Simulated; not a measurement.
# NbP in Fm-3m

Space group Fm-3m (No. 225); a = b = c = 5.0665 Å, α = β = γ = 90.00°

```
atom  site  symmetry       x       y       z
----  ----  --------  ------  ------  ------
P       4a      m-3m  0.0000  0.0000  0.0000
Nb      4b      m-3m  0.5000  0.5000  0.5000
```

Question: How many optical modes are there at Γ, of which symmetry, and which show in IR and Raman spectra?

Answer: Point group m-3m, 2 atoms in the primitive cell, 6 modes. Γ = 2T1u. Acoustic: T1u. IR active: T1u. Raman active: none. Silent: none. (Labels as in phonopy's character tables, standard setting.)

Cell and atoms are relaxed ones (r2SCAN, not spin-polarised, no dispersion term). This is a model phase: the elements were set into a structure type, and it need not exist. (spglib and pymatgen; tolerance 0.01 Å.)
